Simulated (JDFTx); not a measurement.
An input for a modified build of JDFTx (VPt(001), linear PCM (GLSSA13), water, 2 M KCl; bohr, hartree) and the course of its log:

```
lattice \
  5.0690013567 0.0000000000 0.0000000000 \
  0.0000000000 8.3009810504 0.0000000000 \
  0.0000000000 0.0000000000 42.3298651916
coords-type Lattice
ion Pt 0.5000000000 0.2500000000 -0.0384481670 0
ion Pt 0.5000000000 0.7500000000 0.0384481670 0
ion V 0.0000000000 0.2500000000 -0.1375194213 0
ion V 0.0000000000 0.7500000000 -0.0701939490 0
ion V 0.0000000000 0.2500000000 0.0701939490 0
ion V 0.0000000000 0.7500000000 0.1375194213 0
ion-species pseudo/pt_pbe_v1.4.upf
ion-species pseudo/v_pbe_v1.4.upf
elec-cutoff 20 100
elec-ex-corr gga-PBE
coulomb-interaction Slab 001
coulomb-truncation-embed 0 0 0
kpoint-folding 8 6 1
elec-smearing Fermi 0.01
elec-n-bands 55
target-mu -0.029032
electronic-scf nIterations 100 energyDiffThreshold 1e-07
fluid LinearPCM
pcm-variant GLSSA13
fluid-solvent H2O
fluid-cation K+ 2
fluid-anion Cl- 2
fluid-minimize nIterations 400 knormThreshold 1e-12
wavefunction read f0.wfns
elec-initial-eigenvals f0.eigenvals
elec-initial-fillings read f0.fillings
fluid-initial-state f0.fluidState
dump-name f0_u0.$VAR
dump End State Ecomponents EigStats BandEigs Forces ElecDensity IonicPositions Fillings Kpoints Dtot FluidDebug BoundCharge FluidDensity
```

```
[one cycle in 5 is shown, and the last three; fluid-solver lines are left out]
	FillingsUpdate:  mu: -0.029032000  nElectrons: 93.022711
SCF: Cycle:  0   G: -437.177769180035625   dG: +2.513e+01   |Residual|: 7.489e-01   |deigs|: 1.491e-06
	FillingsUpdate:  mu: -0.029032000  nElectrons: 84.116090
SCF: Cycle:  5   G: -462.010509741405826   dG: -1.135e+00   |Residual|: 2.587e-01   |deigs|: 7.004e-03
	FillingsUpdate:  mu: -0.029032000  nElectrons: 85.175000
SCF: Cycle: 10   G: -462.008820161032531   dG: +1.396e-01   |Residual|: 1.474e-01   |deigs|: 5.904e-03
	FillingsUpdate:  mu: -0.029032000  nElectrons: 86.856969
SCF: Cycle: 15   G: -460.806049885286484   dG: -4.406e-01   |Residual|: 1.905e-01   |deigs|: 9.913e-04
	FillingsUpdate:  mu: -0.029032000  nElectrons: 86.241211
SCF: Cycle: 20   G: -461.198174801445873   dG: -3.116e-01   |Residual|: 1.579e-01   |deigs|: 1.822e-03
	FillingsUpdate:  mu: -0.029032000  nElectrons: 90.459926
SCF: Cycle: 25   G: -449.224432894654228   dG: +3.870e+00   |Residual|: 5.506e-01   |deigs|: 4.306e-03
	FillingsUpdate:  mu: -0.029032000  nElectrons: 82.637795
SCF: Cycle: 30   G: -461.293284778210591   dG: +3.044e-01   |Residual|: 1.680e-01   |deigs|: 1.470e-03
	FillingsUpdate:  mu: -0.029032000  nElectrons: 82.365265
SCF: Cycle: 35   G: -460.365294263888984   dG: +1.937e+00   |Residual|: 2.001e-01   |deigs|: 9.023e-03
	FillingsUpdate:  mu: -0.029032000  nElectrons: 83.687830
SCF: Cycle: 40   G: -462.046312727117254   dG: +1.931e-01   |Residual|: 7.291e-02   |deigs|: 1.408e-03
	FillingsUpdate:  mu: -0.029032000  nElectrons: 80.035204
SCF: Cycle: 45   G: -454.669648931019651   dG: -1.198e+00   |Residual|: 3.889e-01   |deigs|: 1.329e-03
	FillingsUpdate:  mu: -0.029032000  nElectrons: 83.862362
SCF: Cycle: 50   G: -462.215081982953734   dG: +6.948e-02   |Residual|: 4.257e-02   |deigs|: 9.974e-04
	FillingsUpdate:  mu: -0.029032000  nElectrons: 82.855541
SCF: Cycle: 55   G: -461.551286113708784   dG: +7.621e-01   |Residual|: 1.309e-01   |deigs|: 5.577e-03
	FillingsUpdate:  mu: -0.029032000  nElectrons: 78.478062
SCF: Cycle: 60   G: -450.114260787554940   dG: -3.796e-01   |Residual|: 5.093e-01   |deigs|: 6.061e-04
	FillingsUpdate:  mu: -0.029032000  nElectrons: 80.342778
SCF: Cycle: 65   G: -456.127217175451278   dG: +5.493e+00   |Residual|: 3.503e-01   |deigs|: 1.006e-02
	FillingsUpdate:  mu: -0.029032000  nElectrons: 80.849170
SCF: Cycle: 70   G: -458.017674560562114   dG: +7.031e-01   |Residual|: 3.045e-01   |deigs|: 1.259e-03
	FillingsUpdate:  mu: -0.029032000  nElectrons: 80.763002
SCF: Cycle: 75   G: -457.168866167377587   dG: -3.949e-01   |Residual|: 3.082e-01   |deigs|: 2.784e-03
	FillingsUpdate:  mu: -0.029032000  nElectrons: 77.718584
SCF: Cycle: 80   G: -448.817217102858137   dG: +1.208e+01   |Residual|: 5.435e-01   |deigs|: 1.658e-02
	FillingsUpdate:  mu: -0.029032000  nElectrons: 81.591760
SCF: Cycle: 85   G: -459.128449583612564   dG: +3.194e+00   |Residual|: 2.554e-01   |deigs|: 1.098e-02
	FillingsUpdate:  mu: -0.029032000  nElectrons: 79.760744
SCF: Cycle: 90   G: -454.150997282175240   dG: +4.553e+00   |Residual|: 4.036e-01   |deigs|: 5.867e-03
	FillingsUpdate:  mu: -0.029032000  nElectrons: 81.745260
SCF: Cycle: 95   G: -459.034555852166875   dG: -1.487e+00   |Residual|: 2.482e-01   |deigs|: 2.359e-03
	FillingsUpdate:  mu: -0.029032000  nElectrons: 81.478546
SCF: Cycle: 97   G: -458.561196803855921   dG: +5.528e-02   |Residual|: 2.737e-01   |deigs|: 4.721e-04
	FillingsUpdate:  mu: -0.029032000  nElectrons: 83.216981
SCF: Cycle: 98   G: -461.036652765824101   dG: -2.475e+00   |Residual|: 1.557e-01   |deigs|: 5.371e-03
	FillingsUpdate:  mu: -0.029032000  nElectrons: 81.333285
SCF: Cycle: 99   G: -458.469723312809947   dG: +2.567e+00   |Residual|: 2.765e-01   |deigs|: 5.981e-03
SCF: None of the convergence criteria satisfied after 100 iterations.
IonicMinimize: Iter:   0  G: -458.469723312809947  |grad|_K:  0.000e+00
IonicMinimize: Converged (|grad|_K<1.000000e-04).
```

This run gave no converged result. The electronic loop ended without meeting its threshold, so the last energy, electron count and forces aren't results.
